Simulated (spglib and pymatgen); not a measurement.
Simulated powder pattern, Cu Kα1, λ = 1.54056 Å (kinematic, ideal powder, no thermal factors, no anomalous dispersion; the 14 strongest lines at most, above 1 %, up to 2θ = 90°):

| 2θ (°) | I/Imax (%) |
|---|---|
| 13.00 | 80 |
| 18.08 | 24 |
| 28.88 | 40 |
| 29.76 | 32 |
| 31.59 | 45 |
| 31.99 | 32 |
| 39.03 | 68 |
| 41.02 | 44 |
| 41.47 | 24 |
| 42.42 | 34 |
| 43.95 | 100 |
| 49.41 | 37 |
| 57.27 | 37 |
| 65.96 | 22 |

Question: Which structure gives this pattern?
A) Ag(Mo3Se4)2, R-3, hexagonal axes (No. 148), a = b = 9.8040 Å, c = 11.3804 Å, α = β = 90.00°, γ = 120.00°
B) YbAgSe2, P2₁2₁2₁ (No. 19), a = 4.3651 Å, b = 6.7203 Å, c = 13.8448 Å, α = β = γ = 90.00°
C) Na(MoSe)3, P6₃/m (No. 176), a = b = 8.8780 Å, c = 4.5223 Å, α = β = 90.00°, γ = 120.00°
D) Yb(Mo3Se4)2, R-3, hexagonal axes (No. 148), a = b = 9.5837 Å, c = 11.9939 Å, α = β = 90.00°, γ = 120.00°

Answer: A, Ag(Mo3Se4)2, R-3, hexagonal axes (No. 148), a = b = 9.8040 Å, c = 11.3804 Å, α = β = 90.00°, γ = 120.00°

Other candidates: Na(MoSe)3, DFT-relaxed, Materials Project mp-1103846; Yb(Mo3Se4)2, DFT-relaxed, Materials Project mp-1103921; YbAgSe2, DFT-relaxed, Materials Project mp-1106005.

Coordinates from mp-1103642 of the Materials Project (computed, not measured). By spglib and pymatgen, symprec 0.01 Å.
